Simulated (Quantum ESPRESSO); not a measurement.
Sensitivity of a calculation on CdTe (F-43m, 2 atoms in the cell) to its settings

```
CdTe
1.0
    0.00000     3.28212     3.28212
    3.28212     0.00000     3.28212
    3.28212     3.28212     0.00000
Cd Te
1 1
Direct
  0.00000   0.00000   0.00000
  0.25000   0.25000   0.25000
```

Base run A: revPBE, GBRV 1.5 ultrasoft (PBE) pseudopotentials (Quantum ESPRESSO 7.5), self-consistent single point.

Its settings: ecutwfc = 40 Ry; ecutrho = 200 Ry; occupations = smearing; smearing = fermi-dirac; degauss = 0.0036749 Ry; input_dft = revpbe; potentials = {Cd: cd_pbe_v1.uspp.F.UPF, Te: te_pbe_v1.uspp.F.UPF}; K_POINTS = automatic 6 6 6 0 0 0; conv_thr = 1e-11 Ry; mixing_beta = 0.5.

The starting cell comes from a database of computed structures (which also holds hypothetical and non-ambient phases and stackings), without a prior relaxation at this level. Spin-orbit coupling is off.

ΔF is the free energy per atom less that of run A. 

Runs H sample the zone with one or two k-points, far too few for so small a cell.

Run A gave: pressure (GPa) 2.09; k-points 16; rough core time (s) 20.

Runs:
- B: ecutwfc: 40 Ry → 52 Ry; ecutrho: 200 Ry → 260 Ry
- C: degauss: 0.0036749 Ry → 0.036749 Ry
- D: nbnd: default → 73
- E: K_POINTS: automatic 6 6 6 0 0 0 → automatic 21 21 21 0 0 0
- F: nosym: default → true
- G: conv_thr: 1e-11 Ry → default
- H: K_POINTS: automatic 6 6 6 0 0 0 → gamma
- I: diagonalization: default → rmm-paro
- J: mixing_beta: 0.5 → 0.2; mixing_mode: default → plain

Question: What does run E change against A?

Answer: The free energy goes down by 2.8 meV/atom, the pressure hardly changes (2.09 to 2.08 GPa) and the gap on the mesh moves little (0.750 to 0.752 eV).

Question: What does run C change against A?

Answer: The free energy goes down by 37.9 meV/atom and the pressure goes from 2.09 to 2.60 GPa.

Question: What does run B change against A?

Answer: The free energy goes down by 10.2 meV/atom, the pressure goes from 2.09 to 1.85 GPa and the gap on the mesh stays at 0.750 eV.

| run | ΔF (meV/atom) | pressure (GPa) | k-points | rough core time (s) |
|---|---|---|---|---|
| A | 0.00 | 2.09 | 16 | 20 |
| B | -10.2 | 1.85 | 16 | 30 |
| C | -37.9 | 2.60 | 16 | 20 |
| D | 0.00 | 2.09 | 16 | 50 |
| E | -2.8 | 2.08 | 286 | 200 |
| F | 0.00 | 2.09 | 112 | 70 |
| G | 0.00 | 1.78 | 16 | 10 |
| H | 5591.4 | 34.67 | 1 | 5 |
| I | 0.00 | 2.09 | 16 | 20 |
| J | 0.00 | 2.09 | 16 | 20 |
